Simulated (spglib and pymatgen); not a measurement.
Simulated powder pattern, Cu Kα1, λ = 1.54056 Å (kinematic, ideal powder, no thermal factors, no anomalous dispersion; the 14 strongest lines at most, above 1 %, up to 2θ = 90°):

```json
[
 {"2θ (°)": "28.20", "I/Imax (%)": "17"},
 {"2θ (°)": "32.67", "I/Imax (%)": "15"},
 {"2θ (°)": "36.26", "I/Imax (%)": "100"},
 {"2θ (°)": "39.93", "I/Imax (%)": "78"},
 {"2θ (°)": "43.69", "I/Imax (%)": "35"},
 {"2θ (°)": "45.55", "I/Imax (%)": "28"},
 {"2θ (°)": "49.91", "I/Imax (%)": "16"},
 {"2θ (°)": "60.94", "I/Imax (%)": "15"},
 {"2θ (°)": "64.95", "I/Imax (%)": "21"},
 {"2θ (°)": "65.75", "I/Imax (%)": "26"},
 {"2θ (°)": "69.86", "I/Imax (%)": "11"},
 {"2θ (°)": "78.05", "I/Imax (%)": "11"},
 {"2θ (°)": "79.28", "I/Imax (%)": "15"},
 {"2θ (°)": "80.01", "I/Imax (%)": "17"}
]
```

Question: Which structure gives this pattern?
A) Hf3(Cu2Ge)2, P-62m (No. 189), a = b = 6.3240 Å, c = 3.9798 Å, α = β = 90.00°, γ = 120.00°
B) Hf2CuSb3, P-4m2 (No. 115), a = b = 3.9137 Å, c = 8.5853 Å, α = β = γ = 90.00°
C) HfCuGe2, P4/nmm, origin choice 1 (No. 129), a = b = 3.7648 Å, c = 9.0749 Å, α = β = γ = 90.00°
D) HfVGe, P4/nmm, origin choice 1 (No. 129), a = b = 3.6805 Å, c = 7.2477 Å, α = β = γ = 90.00°

Answer: A, Hf3(Cu2Ge)2, P-62m (No. 189), a = b = 6.3240 Å, c = 3.9798 Å, α = β = 90.00°, γ = 120.00°

Other candidates: HfCuGe2, DFT-relaxed, Materials Project mp-1080469; HfVGe, DFT-relaxed, Materials Project mp-1018726; Hf2CuSb3, DFT-relaxed, Materials Project mp-19928.

The structure is the DFT-relaxed one (GGA, GGA+U or r2SCAN) of Materials Project entry mp-10379. (spglib and pymatgen; tolerance 0.01 Å.)
